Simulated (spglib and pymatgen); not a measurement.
## Na3InCl6 in P-31c

Space group P-31c (No. 163); a = b = 6.8924 Å, c = 12.3946 Å, α = β = 90.00°, γ = 120.00°

| atom | site | symmetry | x | y | z |
|---|---|---|---|---|---|
| Na | 4f | 3.. | 0.3333 | 0.6667 | 0.0394 |
| Na | 2a | 3.2 | 0.0000 | 0.0000 | 0.2500 |
| In | 2d | 3.2 | 0.6667 | 0.3333 | 0.2500 |
| Cl | 12i | 1 | 0.3630 | 0.0461 | 0.1283 |

### Question
List all atoms of the conventional cell.

### Answer
20 atoms, in fractional coordinates:

| atom | x | y | z |
|---|---|---|---|
| Na | 0.3333 | 0.6667 | 0.0394 |
| Na | 0.3333 | 0.6667 | 0.4606 |
| Na | 0.6667 | 0.3333 | 0.5394 |
| Na | 0.6667 | 0.3333 | 0.9606 |
| Na | 0.0000 | 0.0000 | 0.2500 |
| Na | 0.0000 | 0.0000 | 0.7500 |
| In | 0.3333 | 0.6667 | 0.7500 |
| In | 0.6667 | 0.3333 | 0.2500 |
| Cl | 0.0461 | 0.3630 | 0.6283 |
| Cl | 0.0461 | 0.6831 | 0.8717 |
| Cl | 0.3169 | 0.3630 | 0.8717 |
| Cl | 0.3169 | 0.9539 | 0.6283 |
| Cl | 0.3630 | 0.0461 | 0.1283 |
| Cl | 0.3630 | 0.3169 | 0.3717 |
| Cl | 0.6370 | 0.6831 | 0.6283 |
| Cl | 0.6370 | 0.9539 | 0.8717 |
| Cl | 0.6831 | 0.0461 | 0.3717 |
| Cl | 0.6831 | 0.6370 | 0.1283 |
| Cl | 0.9539 | 0.3169 | 0.1283 |
| Cl | 0.9539 | 0.6370 | 0.3717 |

Structure: Materials Project mp-23503, relaxed with DFT. Worked out with spglib and pymatgen to 0.01 Å.
